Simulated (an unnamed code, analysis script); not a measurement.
```json
{"subject": "Fe2B: non-collinear orders", "lattice_ang": [[-2.5495, 2.5495, 2.12], [2.5495, -2.5495, 2.12], [2.5495, 2.5495, -2.12]], "atoms": [["Fe", 0.167, 0.667, 0.834], ["Fe", 0.333, 0.167, 0.5], ["Fe", 0.833, 0.333, 0.166], ["Fe", 0.667, 0.833, 0.5], ["B", 0.75, 0.75, 0.0], ["B", 0.25, 0.25, 0.0]], "method": "PBE, PAW set soft_1; spinors, patterns of moment directions started one by one (and 2 further levels or steps)", "program": "unnamed code and analysis script 1", "settings_of_one_run": "cutoff 420 eV, 12×12×12 k-mesh, Fermi-Dirac occupations, smearing width 0.05 eV, patterns started 6", "notes": "The database entry behind the starting cell differs from later determinations by our own check (0.1 to 0.3 % short, probably kX units). Without spin–orbit coupling only the angles between moments count. Only the listed patterns were tried. In doubt: the program’s search for lower states was switched off, so a lower magnetic state than those reached may exist.", "results": {"lowest_state_found": "ferromagnetic", "mean_cosine_between_nearest_magnetic_neighbours_there": "1.0", "net_moment_of_the_lowest_state": "7.57 μB a cell", "mean_moment_in_the_lowest_state": "1.94 μB"}}
```

Measured cost of this study's runs, whether or not they are used above (unnamed code, Fe2B, 6 atoms, cutoff 420 eV), on shared hosts:

| run | level | k-mesh | hardware | runs | wall time |
| --- | --- | --- | --- | --- | --- |
| SCF | PBE, spin-polarised | 8×8×8 | 2 threads of Arm Neoverse V2 | 1 | 13 s |
| SCF, from a saved state | PBE, spin-polarised | 12×12×12 | 4 threads of Arm Neoverse V2 | 1 | 7.7 s |
| SCF | PBE, noncollinear | 12×12×12 | 2 threads of Arm Neoverse V2 | 5 | 1.9 to 37 min each |

Each time is that of one step. Some steps read the files of earlier runs, which need not all be listed here.

[Logs and program files are shortened in this print: banners, set-up blocks, solver, clock and traceback lines can be left out without a mark of their own.]

[Logs are printed without paths, hosts, clocks, repeated set-up lines and the standing remarks that a program may print on its own settings, such as how far it seeks lower states.]

[Hosts, paths, dates, database ids (printed as entryN), source tags and the programs' standing remarks are cut or masked in the printed files.]
